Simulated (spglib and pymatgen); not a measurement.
CePPd structure problem

```cif
data_Ce2P2Pd2
_chemical_formula_sum 'Ce2 P2 Pd2'
_space_group_name_H-M_alt 'P63/mmc'
_space_group_IT_number 194
_space_group_name_Hall '-P 6c 2c'
_cell_length_a 4.23895
_cell_length_b 4.23895
_cell_length_c 7.89671
_cell_angle_alpha 90.000
_cell_angle_beta 90.000
_cell_angle_gamma 120.000
loop_
_atom_site_label
_atom_site_type_symbol
_atom_site_symmetry_multiplicity
_atom_site_Wyckoff_symbol
_atom_site_fract_x
_atom_site_fract_y
_atom_site_fract_z
_atom_site_occupancy
Ce1 Ce 2 a 0.00000 0.00000 0.00000 1
P1 P 2 d 0.66667 0.33333 0.25000 1
Pd1 Pd 2 c 0.33333 0.66667 0.25000 1
```

Question: Which lines does a powder of this crystal give with Co Kα radiation (λ = 1.79026 Å)?

Answer: Simulated powder pattern, Co Kα, λ = 1.79026 Å (kinematic, ideal powder, no thermal factors, no anomalous dispersion; the 30 strongest lines at most, above 1 %, up to 2θ = 90°):

```json
[
 {"2θ (°)": "28.23", "I/Imax (%)": "11", "hkl": "(1 0 -1 0)"},
 {"2θ (°)": "31.20", "I/Imax (%)": "20", "hkl": "(1 0 -1 1)"},
 {"2θ (°)": "38.90", "I/Imax (%)": "100", "hkl": "(1 0 -1 2)"},
 {"2θ (°)": "49.47", "I/Imax (%)": "5.6", "hkl": "(1 0 -1 3)"},
 {"2θ (°)": "49.96", "I/Imax (%)": "44", "hkl": "(1 1 -2 0)"},
 {"2θ (°)": "53.93", "I/Imax (%)": "12", "hkl": "(0004)"},
 {"2θ (°)": "58.38", "I/Imax (%)": "1.7", "hkl": "(2 0 -2 0)"},
 {"2θ (°)": "60.09", "I/Imax (%)": "3.1", "hkl": "(2 0 -2 1)"},
 {"2θ (°)": "61.97", "I/Imax (%)": "2.8", "hkl": "(1 0 -1 4)"},
 {"2θ (°)": "65.07", "I/Imax (%)": "22", "hkl": "(2 0 -2 2)"},
 {"2θ (°)": "72.96", "I/Imax (%)": "1.7", "hkl": "(2 0 -2 3)"},
 {"2θ (°)": "76.19", "I/Imax (%)": "1.5", "hkl": "(1 0 -1 5)"},
 {"2θ (°)": "76.58", "I/Imax (%)": "25", "hkl": "(1 1 -2 4)"},
 {"2θ (°)": "80.35", "I/Imax (%)": "1.4", "hkl": "(2 1 -3 0)"},
 {"2θ (°)": "81.84", "I/Imax (%)": "2.5", "hkl": "(2 1 -3 1)"},
 {"2θ (°)": "83.50", "I/Imax (%)": "1.3", "hkl": "(2 0 -2 4)"},
 {"2θ (°)": "86.28", "I/Imax (%)": "22", "hkl": "(2 1 -3 2)"}
]
```

Structure: Materials Project mp-7003, relaxed with DFT. Analysis: spglib and pymatgen, 0.01 Å.
